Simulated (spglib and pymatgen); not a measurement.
```cif
data_O26V12
_chemical_formula_sum 'V12 O26'
_space_group_name_H-M_alt 'P21/c'
_space_group_IT_number 14
_space_group_name_Hall '-P 2ybc'
_cell_length_a 10.25899
_cell_length_b 3.75510
_cell_length_c 12.16821
_cell_angle_alpha 90.000
_cell_angle_beta 100.840
_cell_angle_gamma 90.000
loop_
_atom_site_label
_atom_site_type_symbol
_atom_site_symmetry_multiplicity
_atom_site_Wyckoff_symbol
_atom_site_fract_x
_atom_site_fract_y
_atom_site_fract_z
_atom_site_occupancy
V1 V 4 e 0.00351 0.46704 0.14860 1
V2 V 4 e 0.63577 0.49793 0.08684 1
V3 V 4 e 0.36641 0.49843 0.21484 1
O1 O 4 e 0.00011 0.98945 0.18334 1
O2 O 4 e 0.38638 0.49841 0.38146 1
O3 O 4 e 0.58839 0.49860 0.24587 1
O4 O 2 c 0.00000 0.00000 0.50000 1
O5 O 4 e 0.80169 0.49326 0.11389 1
O6 O 4 e 0.19837 0.49205 0.17761 1
O7 O 4 e 0.40876 0.00035 0.56028 1
```

### Question
List the strongest reflections for Cu Kα radiation (λ = 1.54184 Å).

### Answer
Simulated powder pattern, Cu Kα, λ = 1.54184 Å (kinematic, ideal powder, no thermal factors, no anomalous dispersion; the 30 strongest lines at most, above 1 %, up to 2θ = 90°):

| 2θ (°) | d (Å) | I/Imax (%) | hkl |
|---|---|---|---|
| 8.78 | 10.076 | 23 | (100) |
| 14.83 | 5.976 | 40 | (002) |
| 15.76 | 5.625 | 9.7 | (-1 0 2) |
| 17.60 | 5.038 | 29 | (200) |
| 24.85 | 3.582 | 100 | (011) |
| 25.17 | 3.538 | 6.9 | (202) |
| 26.54 | 3.359 | 72 | (300) |
| 29.54 | 3.024 | 37 | (-1 0 4) |
| 29.91 | 2.988 | 6.7 | (004) |
| 32.77 | 2.732 | 17 | (013) |
| 32.83 | 2.728 | 25 | (-1 1 3)+(104) |
| 35.29 | 2.543 | 5.9 | (-2 1 3) |
| 35.60 | 2.522 | 15 | (-3 1 1) |
| 37.79 | 2.381 | 5.6 | (204) |
| 44.69 | 2.028 | 32 | (-1 0 6) |
| 44.98 | 2.015 | 29 | (500) |
| 48.48 | 1.878 | 36 | (020) |
| 52.48 | 1.744 | 6.3 | (206) |
| 52.97 | 1.729 | 6.3 | (-4 0 6) |
| 53.41 | 1.716 | 8.5 | (511) |
| 56.12 | 1.639 | 14 | (320) |
| 57.69 | 1.598 | 7.0 | (-6 0 4) |
| 57.80 | 1.595 | 8.5 | (-1 2 4) |
| 58.52 | 1.577 | 23 | (-1 1 7) |
| 60.50 | 1.530 | 11 | (513) |
| 60.91 | 1.521 | 9.6 | (-6 1 3) |
| 64.88 | 1.437 | 8.0 | (-4 1 7)+(125) |
| 68.05 | 1.378 | 14 | (-1 2 6) |
| 68.28 | 1.374 | 12 | (520) |
| 77.49 | 1.232 | 8.8 | (417) |

The structure is the DFT-relaxed one (GGA, GGA+U or r2SCAN) of Materials Project entry mp-1201338. By spglib and pymatgen, symprec 0.01 Å.
